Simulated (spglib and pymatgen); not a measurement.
An unreduced description of a crystal follows.

```
Na(Mo3Se4)2
1.0
   -9.64900     5.57085    -3.96221
    4.82450    -8.35628     0.00000
    4.82450    -2.78543     7.92442
Mo Na Se
6 1 8
Cartesian
 -0.09736  -4.83618   3.37977
  2.28479  -6.49016  -0.58244
  2.93802  -5.08006   1.70058
 -0.33868  -2.15531   3.37977
 -4.26862  -0.64065  -2.26163
 -1.64515   0.59535   1.70058
 -0.99192  -3.56540  -1.42204
 -2.23910  -0.74196  -0.41770
  0.25526  -0.81800   5.49804
  6.90135  -6.68246   7.50672
 -3.99483   1.71184   1.53583
  0.76381  -0.44834   1.53583
  3.83263  -6.35086   3.70078
 -0.99192  -3.56541   1.37964
  2.01100  -3.27179   3.54451
```

Reduce this cell to its standard setting and name the space group.

Trigonal, point group -3, Pearson symbol hR15; the primitive cell holds 15 atoms. Sites, in one of the equivalent choices of origin:

Space group R-3, hexagonal axes (No. 148); a = b = 9.6490 Å, c = 11.8866 Å, α = β = 90.00°, γ = 120.00°

```csv
atom,site,symmetry,x,y,z
Na,3a,-3.,0.0000,0.0000,0.0000
Mo,18f,1,0.1521,0.1687,0.4040
Se,18f,1,0.0397,0.3379,0.0845
Se,6c,3.,0.0000,0.0000,0.2357
```

Structure: Materials Project mp-1104133, relaxed with DFT. Analysis: spglib and pymatgen, 0.01 Å.
